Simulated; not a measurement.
This concerns the formation energy of ZnO (CsCl type, Pm-3m) from the elements. Reaction: Zn (hcp) + 1/2 O2 (gas) → ZnO (CsCl type). Negative: the products are lower in energy. The value is per atom of the solid.

ZnO (CsCl type, Pm-3m), 2 atoms in the cell; this is a structure built by hand that this text hasn't matched to a measured one; metallic (partly filled levels) with PBE, k-point mesh 14×14×14 on the run's own vectors.
```xyz
2
Lattice="2.6882 0.0000 0.0000 0.0000 2.6882 0.0000 0.0000 0.0000 2.6882" Properties=species:S:1:pos:R:3 pbc="T T T"
Zn     0.0000     0.0000     0.0000
O      1.3441     1.3441     1.3441
```

Zn (hcp, P6₃/mmc), 2 atoms in the cell, k-point mesh 30×30×12 on the run's own vectors. Conventional cell: a = b = 2.6474 Å, c = 5.0189 Å, α = β = 90.00°, γ = 120.00°.

An isolated O2 molecule (triplet) in a box of 11 × 11 × 13 Å.

Computed with an electronic-structure code (plane waves, PAW), the program's default PAW set, cutoff 420 eV. The structures are at rest with PBE; other levels are single points on them. HSE06 runs on coarser k-point meshes, mended by the PBE difference between the two meshes. Some cells are metallic or hold partly filled levels, where a hybrid on a coarse mesh is less sure. Neutral cells; Fermi-Dirac smearing of at most 0.10 eV in the solids, energies taken to zero width. The lattices are those relaxed with PBE, so at other levels the solids can be strained, which adds to the spread. A dispersion term (D3(BJ), or D4 for r2SCAN) was computed beside these levels and is taken off wherever the name lacks it. Static lattices, no vibrational contributions. The state moves with the level: ZnO (CsCl type) is free of partly filled levels with HSE06 but metallic or partly filled with PBE.

### Question
Estimate the value that PBE returns for this input.

### Answer
-0.70 eV/atom, for Zn (hcp) + 1/2 O2 (gas) → ZnO (CsCl type).

### Question
List the value at the remaining levels and say how far they part.

### Answer
```tsv
Level	value (eV/atom)	less PBE
HSE06	-0.75	-0.05
```

The levels span 0.05 eV/atom, from HSE06 (-0.75) to PBE (-0.70).

The program is a first-principles code.
